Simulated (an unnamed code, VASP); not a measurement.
# TlBiO3: VASP beside the unnamed code, part 2 of 3

One calculation is typed for both programs; each brings its own data sets. How far apart do they land? The cell is generated by rule, not measured, and may not be a known phase. The cell is taken from a series of runs on this material, whose earlier steps may have relaxed, scaled, displaced or heated it; both programs get it as it stands.

VASP 6.6.1 and the unnamed code.

So far: The starting structure; VASP: relaxation of cell and atoms, PBEsol, pair 1.

## 3. The unnamed code: relaxation of cell and atoms, PBEsol, pair 1

Level of this step: the unnamed code beside VASP: Kohn-Sham DFT, plane waves, PBEsol (unnamed code).

The unnamed code runs on its PAW soft_1 files.

The same cell, functional, mesh and smearing now go to the unnamed code, which takes its cutoff from its data sets.

The input, input.yaml:

```yaml
crystal:
  lattice:
    - [4.2336, 0.0, 0.0]
    - [0.0, 4.2336, 0.0]
    - [0.0, 0.0, 4.2336]
  atoms:
    - { symbol: Tl, position: [0.0, 0.0, 0.0] }
    - { symbol: Bi, position: [0.5, 0.5, 0.5] }
    - { symbol: O, position: [0.5, 0.5, 0.0] }
    - { symbol: O, position: [0.5, 0.0, 0.5] }
    - { symbol: O, position: [0.0, 0.5, 0.5] }
kpoints:
  mp_grid: { grid: [8, 8, 8] }
hamiltonian:
  xc: pbesol
  pseudopotentials: { kind: paw, paw: { folder: soft_1 }, xc_functional: pbe }
scf:
  occupations: { method: gaussian, width: 0.1 }
output:
  forces: true
  stress: true
  eigenvalues: true
  write_density: true
  write_potential: true
  elf: true
  volumetric_format: npy
relax:
  adjacent_minimum: "off"
  f_tol: 0.005
  max_steps: 80
  cell: { stress_tol: 0.05 }
```

Launch:

```
dft run input.yaml --threads 4 --pin off --max-ram 16384MiB --backend cpu --events-out ev --progress --plain --runs-dir out
```

Numbers of over 12 decimals in the logs are rounded to 6 here.

Log:

```text
Engine: dft, aarch64-unknown-linux-gnu
Pseudopotentials: kind: paw
Pseudopotential: Tl, paw, valence charge 13, recommended cutoff 420 eV (normal), soft_1/Tl.paw
Pseudopotential: Bi, paw, valence charge 15, recommended cutoff 420 eV (normal), soft_1/Bi.paw
Pseudopotential: O, paw, valence charge 6, recommended cutoff 420 eV (normal), soft_1/O.paw
Functional definition: PBEsol
  exchange = pbesol_x
  correlation = pbesol_c
Crystal: 5 atoms, lattice volume = 75.880 Å³
Basis set: ecut = 420 eV, 1503 PW (Γ), exchange–correlation on 60×60×60 points (8 copies of the dense FFT grid, shifted against one another)
Bands: 28, of which v1, the nominal top of the filled ones, is band 23 counted from 1 (22 counted from 0)
Symmetry: 48 space group operations
Space group: Pm-3m (ITA 221), of the structure as read, at distance tolerance 4.2e-5 Å
k-points: 35 of 512
Non-local potential: Tl, projectors of the file, l = 0: 2, l = 1: 2, l = 2: 2, l = 3: 1
Non-local potential: Bi, projectors of the file, l = 0: 2, l = 1: 2, l = 2: 2, l = 3: 1
Non-local potential: O, projectors of the file, l = 0: 2, l = 1: 2, l = 2: 1
PAW form: soft (Blöchl's): semilocal exchange-correlation on the pseudo side does not see the compensation charge
PAW frozen core: Tl, regenerated for the run's functional, and the local potential with it (the file was generated under x = pbe(κ = 0.804, μ = 0.219515), c = pbe(β = 0.066725))
PAW frozen core: Bi, regenerated for the run's functional, and the local potential with it (the file was generated under x = pbe(κ = 0.804, μ = 0.219515), c = pbe(β = 0.066725))
PAW frozen core: O, regenerated for the run's functional, and the local potential with it (the file was generated under x = pbe(κ = 0.804, μ = 0.219515), c = pbe(β = 0.066725))
PAW one-centre angular grid: Tl, 590 points (default); XC on 64 Gauss nodes
PAW one-centre angular grid: Bi, 590 points (default); XC on 64 Gauss nodes
PAW one-centre angular grid: O, 110 points (default); XC on 64 Gauss nodes
Initial density: superposition of atomic densities (chi_scale 0.1, normalization cell, long waves kept (reshape's long-wave potential 0.04 eV rms))
Initial wavefunctions: pseudopotential atomic-orbital guess
Functional: x = pbesol(κ = 0.804, μ = 0.123457), c = pbesol(β = 0.046)
SCF iter   1: F=—  HF=-25221.869246 eV  |F-HF|=—  |Δ(HF+E_count)|=         —  Δρ=6.15e-2  dr2=3.38e0  ethr=3.10e-3  ⟨swp⟩=6.0  Hψ=4393  notcnv=0
preconditioner: auto → Kerker (q_TF=auto, 2.510 Å⁻¹)  [metal: Δε(μ)=0.004 eV  Ē_g=16.001 eV  σ=0.100 eV  W_gap=0.02  n_scr=18 (ndim 8)  ℏωp=28.9 eV  f_vac=0.000  D(μ)=1.72/eV (n_scr^D=6)]
SCF iter   2: F=—  HF=-25221.175659 eV  |F-HF|=—  |Δ(HF+E_count)|=   6.94e-1  Δρ=3.33e-2  dr2=1.39e0  ethr=3.10e-3  ⟨swp⟩=2.2  Hψ=1920  notcnv=0  defer=29
SCF iter   3: F=—  HF=-25220.727371 eV  |F-HF|=—  |Δ(HF+E_count)|=   4.48e-1  Δρ=8.05e-3  dr2=1.38e-1  ethr=3.03e-3  ⟨swp⟩=2.7  Hψ=1674  notcnv=0  defer=29
SCF iter   4: F=—  HF=-25220.674767 eV  |F-HF|=—  |Δ(HF+E_count)|=   5.26e-2  Δρ=2.31e-3  dr2=1.07e-2  ethr=3.01e-4  ⟨swp⟩=2.1  Hψ=1394  notcnv=0  defer=27
SCF iter   5: F=—  HF=-25220.672097 eV  |F-HF|=—  |Δ(HF+E_count)|=   2.67e-3  Δρ=7.80e-4  dr2=5.53e-4  ethr=2.32e-5  ⟨swp⟩=2.3  Hψ=1454  notcnv=0  defer=27
SCF iter   6: F=—  HF=-25220.672174 eV  |F-HF|=—  |Δ(HF+E_count)|=   7.70e-5  Δρ=2.11e-4  dr2=3.03e-5  ethr=1.20e-6  ⟨swp⟩=2.5  Hψ=1530  notcnv=0  defer=27
SCF iter   7: F=—  HF=-25220.672085 eV  |F-HF|=—  |Δ(HF+E_count)|=   8.84e-5  Δρ=4.97e-5  dr2=2.13e-6  ethr=6.59e-8  ⟨swp⟩=2.4  Hψ=1559  notcnv=0  defer=27
SCF iter   8: F=—  HF=-25220.672088 eV  |F-HF|=—  |Δ(HF+E_count)|=   2.63e-6  Δρ=1.34e-5  dr2=1.73e-7  ethr=4.62e-9  ⟨swp⟩=2.0  Hψ=1355  notcnv=0  defer=27
SCF iter   9: F=-25220.672088 eV  HF=-25220.672088 eV  |F-HF|=5.82e-11  |Δ(HF+E_count)|=   1.29e-7  Δρ=2.65e-6  dr2=3.95e-9  ethr=2.17e-10  ⟨swp⟩=12.9  Hψ=7117  notcnv=0
SCF 1 converged in 9 iterations: F = -25220.672088 eV  dr2 = 3.95e-9
  greatest PAW one-centre occupation: 0.993 electrons in one spin orbital (limit 2), on the Bi atom at site 1 (counted from 0), in its partial waves of l = 2
relax step   1: F+E_penalty+E_count = -25220.67208800 eV  Δ(F+E_penalty+E_count) = +0.000e0 eV  max|allowed force component| = 7.599e-29 eV/Å  Δτ_max = 0.0000 Å  P = +0.679 GPa  Ω = 75.880 Å³  (9 SCF iters, dr2 threshold 1.00e-7 eV, accepted)
[...]
relax step   2: F+E_penalty+E_count = -25220.67197869 eV  Δ(F+E_penalty+E_count) = +1.093e-4 eV  max|allowed force component| = 3.829e-29 eV/Å  Δτ_max = 0.0000 Å  P = -0.125 GPa  Ω = 76.400 Å³  energy of the carried Pulay correction = -9.995e-4 eV  (6 SCF iters, dr2 threshold 5.00e-7 eV, accepted)
[...]
relax step   3: F+E_penalty+E_count = -25220.67216652 eV  Δ(F+E_penalty+E_count) = -1.878e-4 eV  max|allowed force component| = 3.216e-29 eV/Å  Δτ_max = 0.0000 Å  P = -0.001 GPa  Ω = 76.319 Å³  energy of the carried Pulay correction = -8.437e-4 eV  (6 SCF iters, dr2 threshold 3.91e-8 eV, accepted)
[...]
relax step   4: F+E_penalty+E_count = -25220.67306142 eV  Δ(F+E_penalty+E_count) = -8.949e-4 eV  max|allowed force component| = 9.545e-30 eV/Å  Δτ_max = 0.0000 Å  P = +0.021 GPa  Ω = 76.319 Å³  stress off target by 2.09e-2 GPa  SCF on the basis re-selected at this cell (its energy is not comparable with the rows above)  (8 SCF iters)
basis re-selected at this cell: Δ(F+E_penalty+E_count) = -8.949e-4 eV, ΔP = +0.022 GPa vs the last step (what re-selecting the basis moved, of the pressure what is left beyond the Pulay correction that the steps carried, after the strain that the cell walked since its last selection, with what the two solves' SCF thresholds leave and, on support functions, any second-order correction that the steps lacked; it is no m [...]
SCF converged after 8 iterations
Free energy (F): -25220.673061 eV
Harris-Foulkes:  -25220.673061 eV  (|F-HF|=1.82e-11)
Internal energy: -25220.663524 eV  (E = F + TS)
E sigma→0 (E₀):  -25220.668293 eV
Entropy (-TS):   -0.009537 eV (-1.907 meV/atom)
Fermi energy:    8.909946 eV
--- Per-component energies (eV) ---
  E_band       = -64.550137
  E_kinetic    = 1020.279763
  E_local      = -2925.697350  (includes V_loc(G=0)·N_el)
  E_nonlocal   = 891.089506
  E_hartree    = 1069.841349
  E_xc         = -543.530506
  E_vxc        = -522.332250  (∫ρ·V_xc dr)
  E_paw        = -21020.164200  (= ΣΔE_a)
  E_vpaw       = -667.575004  (= ΣTr[D̂ρ^β])
  E_aug_tail   = 0.002501  (compensation charges beyond the density's cutoff)
  E_ewald      = -3712.718578
  E_core_change = 0.233991  (= ΣΔE_core)
  E_smearing   = -0.009537  (= −TS)
  E_closure    = -0.000000  (closes the sum)
  Σ components = -25220.673061   (vs F -25220.673061, Δ=0.00e0)
--- Forces (eV/Å), atoms counted from 1 ---
  atom   1  Tl     0.00000000     0.00000000     0.00000000
  atom   2  Bi    -0.00000000    -0.00000000    -0.00000000
  atom   3  O     -0.00000000     0.00000000    -0.00000000
  atom   4  O     -0.00000000    -0.00000000     0.00000000
  atom   5  O      0.00000000    -0.00000000     0.00000000
  max |Σ_I F_I| component: 1.54e-29 eV/Å
--- Stress (GPa, compression-positive) ---
        0.020909      -0.000000      -0.000000
       -0.000000       0.020909      -0.000000
       -0.000000      -0.000000       0.020909
  P = ⅓ Tr σ = 0.0209 GPa (0.209 kbar)
--- Band table (eV; the first three rows and the last of 35) ---
  k-point 0: bands = [... 19 lower, 7.2433, 7.2433, 7.5606, 7.5606, 7.5606, 16.7500, 16.7500, 16.7500, ... 1 higher]
  k-point 1: bands = [... 19 lower, 7.2446, 7.5476, 7.5586, 7.5586, 7.6548, 15.9481, 16.6302, 16.6302, ... 1 higher]
  k-point 2: bands = [... 19 lower, 7.2264, 7.5153, 7.5700, 7.5700, 8.5541, 14.5979, 16.3410, 16.3410, ... 1 higher]
  k-point 34: bands = [... 19 lower, 7.4874, 8.4481, 8.4481, 8.4481, 13.7820, 14.0011, 14.0011, 14.0011, ... 1 higher]
--- Relaxed structure (3 steps of the walk, 3 accepted, 1 SCFs on fresh bases) ---
  F+E_penalty+E_count = -25220.67306142 eV   max|allowed force component| = 9.545e-30 eV/Å   (the final SCF, on the basis selected at the relaxed cell)
  cell:  # Å, volume = 76.3186 Å³
    - [4.241734, 0, 0]
    - [0, 4.241734, 0.0]
    - [0, 0.0, 4.241734]
  atoms:
    - { symbol: Tl, position: [0, 0, 0] }
    - { symbol: Bi, position: [0.5, 0.5, 0.5] }
    - { symbol: O, position: [0.5, 0.5, 0] }
    - { symbol: O, position: [0.5, 0, 0.5] }
    - { symbol: O, position: [0, 0.5, 0.5] }
```

It took 5.9 s on 4 threads of Arm Neoverse V1, shared host; peak memory 0.43 GiB.

Reading the cycles: dr2 is the Hartree energy of the density residual (eV), the measure of convergence; HF is the Harris–Foulkes estimate of the energy, which meets the free energy F at convergence.

## 4. Side by side

Known differences besides the potentials themselves: the cutoff is 420 eV in the unnamed code and 600 eV in VASP; the unnamed code makes its cores anew for this functional, VASP keeps those of its PBE data sets; the unnamed code adds a Pulay correction to the stress that steers its cell, VASP none. Total energies have different zeros and are not compared.

Compared:

```csv
quantity,unnamed code,VASP,difference
volume (Å³),76.32,76.46,-0.19 %
"edge a after relaxation, in the typed setting (Å)",4.242,4.244,-0.06 %
```

## 5. VASP: relaxation of cell and atoms, PBEsol, pair 2

The relaxed volume is the usual yardstick between codes: in a stiff, nearly cubic crystal its relative difference is about their pressure difference at one cell divided by the bulk modulus. This pair takes another cell of the material, with 10 atoms against 5 for the pair before.

The input, INCAR:

```
SYSTEM = TlBiO3
PREC = Accurate
ENCUT = 600
EDIFF = 1E-07
NELM = 120
ISMEAR = 0
SIGMA = 0.01
LREAL = .FALSE.
ALGO = Normal
GGA = PS
NBANDS = 57
LORBIT = 11
LWAVE = .FALSE.
LCHARG = .FALSE.
ISIF = 3
IBRION = 2
NSW = 80
EDIFFG = -0.005
LASPH = .TRUE.
GGA_COMPAT = .FALSE.
NELMIN = 4
EFERMI = MIDGAP
KPAR = 2
```

The input, POSCAR:

```
TlBiO3
1.0
    2.9922670000      1.7275860000      4.9652850000
   -2.9922670000      1.7275860000      4.9652850000
    0.0000000000     -3.4551720000      4.9652850000
Tl Bi O
2 2 6
Direct
    0.2756825305      0.2756825305      0.2756825305
    0.7756825640      0.7756825640      0.7756825640
    0.4974994050      0.4974994050      0.4974994050
    0.9974994386      0.9974994386      0.9974994386
    0.6039295141      0.1500211563      0.9222656999
    0.4222657163      0.6500211272      0.1039296275
    0.1500210936      0.9222656827      0.6039295939
    0.6500211899      0.1039295476      0.4222657335
    0.1039297319      0.4222656290      0.6500211100
    0.9222655955      0.6039296983      0.1500210765
```

The input, KPOINTS:

```
Automatic mesh
0
Gamma
6 6 6
0 0 0
```

Potentials, in the order of the species: Tl_d, Bi_d and O (PBE family, release 64).

Launch:

```
mpirun -np 2 vasp_std
```

Log:

```text
[banner, memory and clock lines left out]
running    2 mpi-ranks, on    1 nodes
[...]
[... a notice as in an earlier step ...]

 LDA part: xc-table for (Slater+PW92), standard interpolation
 POSCAR, INCAR and KPOINTS ok, starting setup
[...]
entering main loop
       N       E                     dE             d eps       ncg     rms          rms(c)
DAV:   1     0.115651898435E+04    0.11565E+04   -0.50878E+04  3648   0.203E+03
DAV:   2     0.115399749708E+03   -0.10411E+04   -0.99784E+03  3840   0.551E+02
DAV:   3    -0.530547748273E+02   -0.16845E+03   -0.16134E+03  4099   0.208E+02
DAV:   4    -0.638809650662E+02   -0.10826E+02   -0.10624E+02  4336   0.533E+01
[...]
DAV:  14    -0.548316473133E+02   -0.28456E-06   -0.38331E-06  4320   0.101E-02    0.345E-03
DAV:  15    -0.548316469345E+02    0.37874E-06   -0.33142E-07  3446   0.339E-03    0.688E-04
DAV:  16    -0.548316469599E+02   -0.25389E-07   -0.10372E-07  2541   0.178E-03
   1 F= -.54831647E+02 E0= -.54831647E+02  d E =-.548316E+02
[... from here on, the cycles between the ionic steps are left out ...]
   2 F= -.54831926E+02 E0= -.54831926E+02  d E =-.278760E-03
   3 F= -.54831926E+02 E0= -.54831926E+02  d E =-.279218E-03
   4 F= -.54832166E+02 E0= -.54832166E+02  d E =-.239584E-03
   5 F= -.54832269E+02 E0= -.54832269E+02  d E =-.342946E-03
   6 F= -.54832275E+02 E0= -.54832275E+02  d E =-.554356E-05
   7 F= -.54832293E+02 E0= -.54832293E+02  d E =-.236217E-04
   8 F= -.54832315E+02 E0= -.54832315E+02  d E =-.221669E-04
   9 F= -.54832315E+02 E0= -.54832315E+02  d E =-.218222E-04
[...]
reached required accuracy - stopping structural energy minimisation
```

OUTCAR, selected parts (step 5):

```text
  Total        0.0232250      0.0232250      0.0352854      0.0000000      0.0000000      0.0000000
  in kB        0.2420956      0.2420955      0.3678118      0.0000000      0.0000000      0.0000000
  external PRESSURE =       0.2840010 kB  Pullay stress =       0.0000000 kB

 POSITION                                       TOTAL-FORCE (eV/Angst)
 -----------------------------------------------------------------------------------
     -0.00000      0.00000      4.09963        -0.000000      0.000000     -0.003686
     -0.00000      0.00000     11.53507        -0.000000     -0.000000     -0.003686
     -0.00000      0.00000      7.40723        -0.000000     -0.000000      0.003797
     -0.00000      0.00000     14.84267        -0.000000     -0.000000      0.003797
      1.35560     -1.88035      8.30593         0.000357      0.000663     -0.000037
     -0.68560      1.49353      5.82746        -0.000396     -0.000641     -0.000037
     -2.30624     -0.23381      8.30593         0.000396     -0.000641     -0.000037
      1.63623     -0.15302      5.82746        -0.000357      0.000663     -0.000037
     -0.95063     -1.34051      5.82746         0.000753     -0.000022     -0.000037
      0.95063      2.11416      8.30593        -0.000753     -0.000022     -0.000037
 -----------------------------------------------------------------------------------
    total drift:                                0.000185      0.000068      0.000038

  FREE ENERGIE OF THE ION-ELECTRON SYSTEM (eV)
  ---------------------------------------------------
  free  energy   TOTEN  =       -54.8323145677 eV

  energy  without entropy=      -54.8323145677  energy(sigma->0) =      -54.83231457

[... 1 part as in an earlier step ...]

[... 3 further parts left out ...]
[key lines of the parts left out:]
E-fermi :   6.1441
```

## 6. The unnamed code: relaxation of cell and atoms, PBEsol, pair 2

The same cell, functional and mesh now go to the unnamed code, which takes its cutoff from its data sets.

The cell is taken from a series of runs on this material, whose earlier steps may have relaxed, scaled, displaced or heated it; both programs get it as it stands.

The input, input.yaml:

```yaml
crystal:
  lattice:
    - [2.9922669787, 1.7275861456, 4.9652852868]
    - [-2.9922669787, 1.7275861456, 4.9652852868]
    - [0.0, -3.4551722912, 4.9652852868]
  atoms:
    - { symbol: Tl, position: [0.275682527, 0.275682527, 0.275682527] }
    - { symbol: Tl, position: [0.775682527, 0.775682527, 0.775682527] }
    - { symbol: Bi, position: [0.4974993542, 0.4974993542, 0.4974993542] }
    - { symbol: Bi, position: [0.9974993542, 0.9974993542, 0.9974993542] }
    - { symbol: O, position: [0.6039296298, 0.1500211113, 0.9222656022] }
    - { symbol: O, position: [0.4222656022, 0.6500211113, 0.1039296298] }
    - { symbol: O, position: [0.1500211113, 0.9222656022, 0.6039296298] }
    - { symbol: O, position: [0.6500211113, 0.1039296298, 0.4222656022] }
    - { symbol: O, position: [0.1039296298, 0.4222656022, 0.6500211113] }
    - { symbol: O, position: [0.9222656022, 0.6039296298, 0.1500211113] }
kpoints:
  mp_grid: { grid: [6, 6, 6] }
hamiltonian:
  xc: pbesol
  pseudopotentials: { kind: paw, paw: { folder: soft_1 }, xc_functional: pbe }
scf:
  occupations: { method: fixed }
output:
  forces: true
  stress: true
  eigenvalues: true
relax:
  adjacent_minimum: "off"
  f_tol: 0.001
  max_steps: 60
  cell: { stress_tol: 0.01 }
```

Launch:

```
dft run input.yaml --threads 4 --pin off --max-ram 16384MiB --backend cpu --events-out ev --progress --plain --runs-dir out
```

Log:

```text
[...]
Crystal: 10 atoms, lattice volume = 154.005 Å³
Basis set: ecut = 420 eV, 3017 PW (Γ), exchange–correlation on 90×90×90 points (8 copies of the dense FFT grid, shifted against one another)
Bands: 56, of which v1, the nominal top of the filled ones, is band 46 counted from 1 (45 counted from 0)
Symmetry: 6 space group operations
[...]
k-points: 32 of 216 (time reversal used)
[...]
- { symbol: Bi, position: [0.497510, 0.497510, 0.497510] }
    - { symbol: Bi, position: [0.997510, 0.997510, 0.997510] }
    - { symbol: O, position: [0.603925, 0.150028, 0.922263] }
    - { symbol: O, position: [0.422263, 0.650028, 0.103925] }
    - { symbol: O, position: [0.150028, 0.922263, 0.603925] }
    - { symbol: O, position: [0.650028, 0.103925, 0.422263] }
    - { symbol: O, position: [0.103925, 0.422263, 0.650028] }
    - { symbol: O, position: [0.922263, 0.603925, 0.150028] }
[key lines of the parts left out:]
SCF converged after 7 iterations
Free energy (F): -50443.684922 eV
Fermi energy:    9.255237 eV
P = ⅓ Tr σ = -0.0001 GPa (-0.001 kbar)
```

Elapsed: 31 s, on 4 threads of Arm Neoverse V1, shared host; peak memory 0.62 GiB.

## 7. Side by side

What differs besides the data sets and the points named for the pairs above, as far as they apply: fixed occupations in the unnamed code, narrow Gaussian smearing in VASP. Total energies have different zeros and are not compared.

Compared:

```csv
quantity,unnamed code,VASP,difference
volume (Å³),153.99,153.70,+0.19 %
"edge a after relaxation, in the typed setting (Å)",6.049,6.042,+0.11 %
```

(Part 2 of 3 ends here.)

[Lines on the potential files, build, host, timing and source positions are cut from VASP's logs without a mark.]

[Logs are printed without paths, hosts, clocks, repeated set-up lines and the standing remarks that a program may print on its own settings, such as how far it seeks lower states.]

[Hosts, paths, dates, database ids (printed as entryN), source tags and the programs' standing remarks are cut or masked in the printed files.]

[VASP runs that did not converge can be left out without a line of their own.]
